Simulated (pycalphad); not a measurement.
Source of the numbers: pycalphad with the COST 507 light-alloy database (1999); pressure 1 atm. No gas phase is included, though pure Mg would boil below 1327 °C. The database dates from 1999; later assessments differ in places, in temperatures and in the compounds included. Diffusion is slow at the low end, where real alloys seldom reach equilibrium.

Task: How does the equilibrium phase assembly of Mg-16.3Al-10.2Li (at.%) change on cooling from 1327 °C to 87 °C?

Result: 
```tsv
T (°C)	phases above	phases below
527.5	LIQUID	HCP_A3 + LIQUID
402.7	HCP_A3 + LIQUID	ALLI + HCP_A3 + LIQUID
385.0	ALLI + HCP_A3 + LIQUID	ALLI + HCP_A3
347.7	ALLI + HCP_A3	ALLI + ALMG_GAMMA + HCP_A3
```
Changes were sought between steps of 40 K, so a narrower field can be missed.

Database names, with the compositions (at.%) that they take in these runs: ALLI: Al 50 Li 48 Mg 0; ALMG_GAMMA: Mg 59 Al 41. HCP_A3 is hcp.
